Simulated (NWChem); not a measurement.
Two isomers of C3H8BN, each optimised at PBE-D3(BJ)/def2-SVP with NWChem. Flexible species stand in one conformer each, which need not be the lowest. For one or both, no frequency run checked for a minimum.

A: NB1CCC1
B: C=CB(C)N

### Question
Which is lower in energy, by how much, and how do their other properties compare?

### Answer
B is lower by 4.8 kcal/mol in electronic energy.
|  | A | B |
|---|---|---|
| highest occupied level (eV) | -6.17 | -6.04 |
| orbital gap (eV) | 6.09 | 4.78 |
| dipole (D) | 1.95 | 1.51 |
